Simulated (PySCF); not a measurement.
Gas-phase reaction: 3 I2 + 2 BH3 ⇌ 2 BI3 + 6 H

Energies from PySCF (xtb for GFN2), thermal terms from the rigid-rotor harmonic-oscillator model, ideal gas at 1 bar. † marks an energy on the PBE0/def2-TZVP geometry and frequencies; other levels use their own. MP2 freezes the core. Open shells (unrestricted): H (multiplicity 2); the rest are closed-shell singlets. GFN2 has no spin-polarisation term. I: scalar-relativistic def2 core potential, no spin-orbit coupling. MP2 isn't extrapolated to the basis-set limit.

MP2/def2-TZVPP† gives ΔH°(298 K) = 761 kJ.

Q: What do GFN2-xTB, MP2/def2-SVP†, ωB97X-V/def2-TZVP† give?

A: GFN2-xTB: 1417 kJ; MP2/def2-SVP†: 719 kJ; ωB97X-V/def2-TZVP†: 947 kJ. For scale, ΔH°(298 K) is 761 kJ at this level, 947 kJ at ωB97M-V/def2-TZVP†, and runs from 719 to 1417 kJ over the 18 levels computed.
